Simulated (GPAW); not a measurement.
A computed N K-edge spectrum of one site in a crystal of N, Ta and Ti, with its zero at a photon energy of about 394.8 eV (raw 402.6 eV, less 7.8 eV of added terms; LDA puts this hole about 4 eV below PBE, itself good to a few eV). Method: GPAW, LDA, excited-electron core hole (neutral cell) in a small cell, dipole transitions, broadening that rises with energy, without spin-orbit coupling.

Energy from the lowest empty level; intensity scaled to a mean of 1 over the first 20 eV:

```tsv
E (eV)	intensity
-2.0	0.00
-1.5	0.00
-1.0	0.00
-0.5	0.09
0.0	0.51
0.5	1.06
1.0	1.53
1.5	1.97
2.0	1.93
2.5	1.73
3.0	1.53
3.5	1.27
4.0	1.33
4.5	1.41
5.0	1.47
5.5	1.54
6.0	1.58
6.5	1.58
7.0	1.46
7.5	1.25
8.0	1.21
8.5	1.25
9.0	1.15
9.5	1.05
10.0	1.10
10.5	1.21
11.0	1.20
11.5	1.05
12.0	0.87
12.5	0.73
13.0	0.64
13.5	0.57
14.0	0.52
14.5	0.50
15.0	0.50
15.5	0.52
16.0	0.52
16.5	0.48
17.0	0.40
17.5	0.32
18.0	0.26
18.5	0.23
19.0	0.24
19.5	0.26
20.0	0.28
20.5	0.30
21.0	0.33
21.5	0.36
22.0	0.41
22.5	0.48
23.0	0.57
23.5	0.67
24.0	0.76
24.5	0.83
25.0	0.88
25.5	0.91
26.0	0.94
26.5	0.97
27.0	1.02
27.5	1.06
28.0	1.10
28.5	1.13
29.0	1.13
29.5	1.11
```

**Question.** What surroundings does the absorber have?

A K edge sees empty p states; the first features are N p mixed into the empty d states of the Ta and Ti neighbours, and the broad ones above probably into the cations' higher empty bands. It is atom 2 of rock-salt (TiN)1-x(TaN)x, x = 0.875, with 1 Ti at 2.15 Å, 3 Ta at 2.16 Å, 1 Ta at 2.17 Å and 1 Ta at 2.19 Å (octahedral). Its main maxima below 24 eV lie at 1.7 eV (2.02), 6.2 eV (1.59), 8.5 eV (1.25) and 10.7 eV (1.23). A near-edge spectrum doesn't fix the structure by itself; it is matched against candidates. The holes are only 6.1 Å apart, so the shape is probably not converged with cell size; no larger cell was run here. Lifetime broadening is put in by hand, and intensities beyond about 20 eV depend on it and on the partial waves; weight that the partial waves miss at high energy is lost.

Measured cost of this study's runs, whether or not they are used above (GPAW, LDA, Ta7TiN8, 16 atoms, cutoff 500 eV), all on 4 MPI ranks of Arm Neoverse V2, shared host:

| run | k-mesh | spectrum's k-mesh | empty bands | core hole | wall time |
| --- | --- | --- | --- | --- | --- |
| SCF | 4×4×4 | – | – | – | 1.7 min |
| core-level spectrum | 5×5×5 | 6×6×6 | 125 | XCH | 9.6 min |

[Banner, clock and machine lines of the logs are left out without a mark of their own.]

[Logs are printed without paths, hosts, clocks, repeated set-up lines and the standing remarks that a program may print on its own settings, such as how far it seeks lower states.]

[Hosts, paths, dates, database ids (printed as entryN), source tags and the programs' standing remarks are cut or masked in the printed files.]

[Lists of maxima count a maximum above −3 eV only where it reaches 4 % of the highest in the window and stands out from its surroundings by 2 % of it (1.5 % where it reaches 55 %); shoulders and weaker maxima are passed over, and of the rest the first, up to two pre-edge ones and the few strongest are named.]
